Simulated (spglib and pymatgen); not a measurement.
```cif
data_Cr10K2Se16
_chemical_formula_sum 'K2 Cr10 Se16'
_space_group_name_H-M_alt 'C2/m'
_space_group_IT_number 12
_space_group_name_Hall '-C 2y'
_cell_length_a 18.97618
_cell_length_b 3.69519
_cell_length_c 9.11185
_cell_angle_alpha 90.000
_cell_angle_beta 105.028
_cell_angle_gamma 90.000
loop_
_space_group_symop_operation_xyz
  'x, y, z'
  '-x, -y, -z'
  '-x, y, -z'
  'x, -y, z'
  'x+1/2, y+1/2, z'
  '-x+1/2, -y+1/2, -z'
  '-x+1/2, y+1/2, -z'
  'x+1/2, -y+1/2, z'
loop_
_atom_site_label
_atom_site_type_symbol
_atom_site_symmetry_multiplicity
_atom_site_Wyckoff_symbol
_atom_site_fract_x
_atom_site_fract_y
_atom_site_fract_z
_atom_site_occupancy
K1 K 2 d 0.00000 0.50000 0.50000 1
Cr1 Cr 2 a 0.00000 0.00000 0.00000 1
Cr2 Cr 4 i 0.34114 0.00000 0.01942 1
Cr3 Cr 4 i 0.29573 0.00000 0.66627 1
Se1 Se 4 i 0.07493 0.50000 0.15511 1
Se2 Se 4 i 0.08616 0.00000 0.82934 1
Se3 Se 4 i 0.17115 0.00000 0.48894 1
Se4 Se 4 i 0.23904 0.00000 0.15670 1
```

Task: Compute the powder pattern for Cu Kα radiation (λ = 1.54184 Å).

Result: Simulated powder pattern, Cu Kα, λ = 1.54184 Å (kinematic, ideal powder, no thermal factors, no anomalous dispersion; the 30 strongest lines at most, above 1 %, up to 2θ = 90°):

```csv
2θ (°),I/Imax (%),hkl
9.65,28,(200)
10.05,50,(001)
12.00,30,(-2 0 1)
30.47,23,(003)
31.01,44,(-6 0 2)
31.32,100,(311)
32.58,66,(-3 1 2)
33.45,27,(601)
36.56,18,(-6 0 3)
37.18,29,(312)
38.98,28,(-3 1 3)
40.06,17,(602)
44.05,18,(-6 0 4)
44.88,27,(313)
47.05,13,(-3 1 4)
49.32,31,(020)
49.81,57,(-9 1 1)
53.87,12,(314)
56.31,20,(-3 1 5)
57.64,7.9,(604)
59.09,7.2,(023)
59.41,13,(-6 2 2)
60.63,7.2,(12 0 0)
60.91,9.3,(621)
63.42,12,(006)
65.35,7.2,(622)
68.25,9.1,(-6 2 4)
83.40,11,(-9 1 7)
84.30,11,(026)
85.95,9.8,(915)
```

The structure is the DFT-relaxed one (GGA, GGA+U or r2SCAN) of Materials Project entry mp-1104473. By spglib and pymatgen, symprec 0.01 Å.
